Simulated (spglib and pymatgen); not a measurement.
Simulated powder pattern, Cu Kα, λ = 1.54184 Å (kinematic, ideal powder, no thermal factors, no anomalous dispersion; the 14 strongest lines at most, above 1 %, up to 2θ = 90°):

| 2θ (°) | I/Imax (%) |
|---|---|
| 21.15 | 18 |
| 29.87 | 48 |
| 30.07 | 100 |
| 30.31 | 46 |
| 30.34 | 99 |
| 43.08 | 54 |
| 43.41 | 27 |
| 53.15 | 17 |
| 53.32 | 18 |
| 53.53 | 22 |
| 53.59 | 22 |
| 54.03 | 24 |
| 62.51 | 15 |
| 63.11 | 14 |

Question: To which candidate does the pattern belong?
(A) Sr2MnMoO6, P2₁/c (No. 14), a = 5.7334 Å, b = 5.7626 Å, c = 9.9116 Å, α = γ = 90.00°, β = 125.21°
(B) Sr2GdMoO6, P2₁/c (No. 14), a = 5.8982 Å, b = 5.9822 Å, c = 10.1552 Å, α = γ = 90.00°, β = 124.81°
(C) Sr2NiMoO6, I4/m (No. 87), a = b = 5.6125 Å, c = 8.0601 Å, α = β = γ = 90.00°
(D) Sr2GdRuO6, P2₁/c (No. 14), a = 5.7837 Å, b = 5.8566 Å, c = 10.0029 Å, α = γ = 90.00°, β = 124.86°

Answer: B, Sr2GdMoO6, P2₁/c (No. 14), a = 5.8982 Å, b = 5.9822 Å, c = 10.1552 Å, α = γ = 90.00°, β = 124.81°

Other candidates: Sr2NiMoO6, DFT-relaxed, Materials Project mp-18940; Sr2GdRuO6, DFT-relaxed, Materials Project mp-16796; Sr2MnMoO6, DFT-relaxed, Materials Project mp-555929.

Coordinates from mp-1105454 of the Materials Project (computed, not measured). Worked out with spglib and pymatgen to 0.01 Å.
